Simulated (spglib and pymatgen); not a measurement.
Total pair distribution g(r) of the ideal crystal, all pairs weighted alike, broadened by a Gaussian of σ = 0.08 Å:

```tsv
r (Å)	g(r)
2.1	0.00
2.2	0.11
2.3	1.03
2.4	2.22
2.5	1.41
2.6	0.38
2.7	0.05
2.8	0.26
2.9	1.81
3.0	3.89
3.1	3.34
3.2	2.04
3.3	1.92
3.4	1.15
3.5	0.23
3.6	0.15
3.7	0.29
3.8	0.40
3.9	0.43
4.0	0.61
4.1	1.01
4.2	1.54
4.3	1.34
4.4	0.79
4.5	0.65
4.6	0.42
4.7	0.18
4.8	0.51
4.9	1.19
5.0	1.31
5.1	1.39
5.2	1.51
5.3	1.33
5.4	1.00
5.5	0.77
5.6	1.14
5.7	1.08
5.8	0.97
5.9	1.09
6.0	1.02
```

Task: Pick the candidate that matches the pair distribution.
A) Yb7In(NiGe3)4, P4/m (No. 83), a = b = 10.3812 Å, c = 4.2683 Å, α = β = γ = 90.00°
B) Nd7In6Ni5Ge3, P-6 (No. 174), a = b = 11.4726 Å, c = 4.1633 Å, α = β = 90.00°, γ = 120.00°
C) LiYb2InGe2, Pnma (No. 62), a = 7.1873 Å, b = 4.4017 Å, c = 16.7321 Å, α = β = γ = 90.00°

Result: A, Yb7In(NiGe3)4, P4/m (No. 83), a = b = 10.3812 Å, c = 4.2683 Å, α = β = γ = 90.00°

Other candidates: Nd7In6Ni5Ge3, DFT-relaxed, Materials Project mp-1220717; LiYb2InGe2, DFT-relaxed, Materials Project mp-977355.

Coordinates from mp-1190414 of the Materials Project (computed, not measured). Analysis: spglib and pymatgen, 0.01 Å.
